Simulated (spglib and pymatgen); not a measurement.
Simulated powder pattern, Fe Kα, λ = 1.93735 Å (kinematic, ideal powder, no thermal factors, no anomalous dispersion; the 14 strongest lines at most, above 1 %, up to 2θ = 90°):

```
2θ (°)  I/Imax (%)
------  ----------
34.40          9.9
38.64           47
38.89          100
40.31           95
41.04           50
56.88           14
57.64           31
64.07           10
72.01           11
72.51           14
73.34           17
74.28           17
78.48           21
78.96           12
```

**Question.** Pick the candidate that matches the pattern.
A) Eu2Sn, Pnma (No. 62), a = 7.3044 Å, b = 5.5265 Å, c = 9.7952 Å, α = β = γ = 90.00°
B) SnSe2, P-3m1 (No. 164), a = b = 3.8419 Å, c = 6.4859 Å, α = β = 90.00°, γ = 120.00°
C) EuZn, Pm-3m (No. 221), a = b = c = 3.7412 Å, α = β = γ = 90.00°
D) CoSn, P6/mmm (No. 191), a = b = 5.2460 Å, c = 4.1876 Å, α = β = 90.00°, γ = 120.00°

**Answer.** A, Eu2Sn, Pnma (No. 62), a = 7.3044 Å, b = 5.5265 Å, c = 9.7952 Å, α = β = γ = 90.00°

Other candidates: EuZn, DFT-relaxed, Materials Project mp-1261; CoSn, DFT-relaxed, Materials Project mp-20536; SnSe2, DFT-relaxed, Materials Project mp-665.

The structure is the DFT-relaxed one (GGA, GGA+U or r2SCAN) of Materials Project entry mp-1213070. By spglib and pymatgen, symprec 0.01 Å.
